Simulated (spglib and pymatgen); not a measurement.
Simulated powder pattern, Co Kα, λ = 1.79026 Å (kinematic, ideal powder, no thermal factors, no anomalous dispersion; the 14 strongest lines at most, above 1 %, up to 2θ = 90°):

| 2θ (°) | I/Imax (%) |
|---|---|
| 19.78 | 36 |
| 24.46 | 32 |
| 32.63 | 100 |
| 34.93 | 70 |
| 37.60 | 25 |
| 38.44 | 21 |
| 39.83 | 14 |
| 40.81 | 17 |
| 41.29 | 28 |
| 46.75 | 18 |
| 54.28 | 21 |
| 55.44 | 36 |
| 66.18 | 29 |
| 70.66 | 17 |

**Question.** Pick the candidate that matches the pattern.
(A) CeHSO5, P2₁/c (No. 14), a = 4.5570 Å, b = 12.6547 Å, c = 7.1802 Å, α = γ = 90.00°, β = 111.14°
(B) GdHSO5, P2₁/c (No. 14), a = 4.4457 Å, b = 12.3452 Å, c = 7.0497 Å, α = γ = 90.00°, β = 110.62°
(C) Mn2H2SO5, Pnma (No. 62), a = 7.6210 Å, b = 10.4232 Å, c = 5.8134 Å, α = β = γ = 90.00°
(D) NdHSO5, P2₁/c (No. 14), a = 4.4801 Å, b = 12.4458 Å, c = 7.0322 Å, α = γ = 90.00°, β = 111.36°

**Answer.** C, Mn2H2SO5, Pnma (No. 62), a = 7.6210 Å, b = 10.4232 Å, c = 5.8134 Å, α = β = γ = 90.00°

Other candidates: NdHSO5, DFT-relaxed, Materials Project mp-23831; GdHSO5, DFT-relaxed, Materials Project mp-1197842; CeHSO5, DFT-relaxed, Materials Project mp-510452.

Coordinates from mp-1199375 of the Materials Project (computed, not measured). Worked out with spglib and pymatgen to 0.01 Å.
